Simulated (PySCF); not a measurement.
Gas-phase reaction: 3 (CH3)3SiH ⇌ CH3SiH + 2 ethylsilane + C4H10 (isobutane)

Computed with PySCF (xtb for GFN2) and rigid-rotor harmonic-oscillator thermochemistry at 1 bar. † marks an energy on the PBE0/def2-TZVP geometry and frequencies; other levels use their own. All species are closed-shell singlets. B3LYP is the form with VWN-RPA correlation. CH3SiH: computed as isolated molecules; such fragments, hydroxides, amides, oligomers or adducts are transient or little studied in the gas. The harmonic model lacks anharmonicity and excited electronic states, which grow with temperature; levels with a mode under 35 cm⁻¹ are left out. Internal rotation in (CH3)3SiH, CH3SiH, ethylsilane, C4H10 (isobutane) is treated as a harmonic vibration of one conformer, which makes the entropy rough.

ΔH° and ΔS° at 298 K: B3LYP/def2-TZVP† 428 kJ, 156 J/K; BLYP/def2-TZVP† 413 kJ, 156 J/K; GFN2-xTB 70 kJ, 127 J/K; HF/def2-TZVP† 410 kJ, 156 J/K.

Question: With the heat capacities included, give log10 K (1 bar) at 1000, 1200, 1400, 1800, 2500 K from B3LYP/def2-TZVP†, BLYP/def2-TZVP†, GFN2-xTB, HF/def2-TZVP†.

Answer: 
| T (K) | B3LYP/def2-TZVP† | BLYP/def2-TZVP† | GFN2-xTB | HF/def2-TZVP† |
|---|---|---|---|---|
| 1000 | -15.0 | -14.2 | 2.3 | -14.1 |
| 1200 | -11.5 | -10.8 | 2.8 | -10.7 |
| 1400 | -9.0 | -8.4 | 3.1 | -8.3 |
| 1800 | -5.6 | -5.2 | 3.5 | -5.1 |
| 2500 | -2.4 | -2.1 | 3.8 | -2.0 |
